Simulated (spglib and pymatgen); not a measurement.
Simulated powder pattern, Cu Kα1, λ = 1.54056 Å (kinematic, ideal powder, no thermal factors, no anomalous dispersion; the 14 strongest lines at most, above 1 %, up to 2θ = 90°):

```csv
2θ (°),I/Imax (%)
19.03,26
21.13,76
26.77,100
33.05,25
34.57,52
39.66,20
43.03,12
44.07,21
52.47,67
55.15,20
59.46,10
62.34,10
66.36,13
66.74,25
```

Question: Pick the candidate that matches the pattern.
A) LiZnRhF6, P4₂nm (No. 102), a = b = 4.7625 Å, c = 9.4375 Å, α = β = γ = 90.00°
B) LiNiRhF6, P4₂nm (No. 102), a = b = 4.7064 Å, c = 9.3192 Å, α = β = γ = 90.00°
C) LiCaNiF6, P-31c (No. 163), a = b = 5.1480 Å, c = 9.8702 Å, α = β = 90.00°, γ = 120.00°
D) SrLiNiF6, P-31c (No. 163), a = b = 5.2232 Å, c = 10.4701 Å, α = β = 90.00°, γ = 120.00°

Answer: B, LiNiRhF6, P4₂nm (No. 102), a = b = 4.7064 Å, c = 9.3192 Å, α = β = γ = 90.00°

Other candidates: LiZnRhF6, DFT-relaxed, Materials Project mp-1222336; SrLiNiF6, DFT-relaxed, Materials Project mp-559663; LiCaNiF6, DFT-relaxed, Materials Project mp-559584.

The structure is the DFT-relaxed one (GGA, GGA+U or r2SCAN) of Materials Project entry mp-1222366. Analysis: spglib and pymatgen, 0.01 Å.
